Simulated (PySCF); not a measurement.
CH6GeO, SMILES [OH][GeH2][CH3]. Coordinates come from a B3LYP-D3(BJ)/def2-SVP optimisation. Other conformers were not sampled.

The numbers are results of B3LYP-D3(BJ)/def2-SVP (PySCF), not measurements.

Harmonic wavenumbers (cm⁻¹): 123, 164, 203, 449, 592, 654, 687, 727, 850, 859, 869, 914, 1256, 1434, 1437, 2090, 2151, 3036, 3132, 3142, 3845. Rotational constants (GHz): 13.73, 5.866, 4.513; symmetry number 1.

**Question.** Work out the zero-point energy and the ideal-gas rigid-rotor harmonic-oscillator thermochemistry at 298.15 K and 1 atm.

**Answer.** ZPE = ½ Σ hcν = ½ × 28618 cm⁻¹ = 171.17 kJ/mol. H − E(el) = 188.74 kJ/mol. Entropy in J/(mol K): translation 166.99, rotation 101.65, vibration 44.25, total 312.88. G − E(el) = 95.46 kJ/mol. Cp = 88.24 J/(mol K). Modes under 150 cm⁻¹ make the vibrational entropy uncertain.
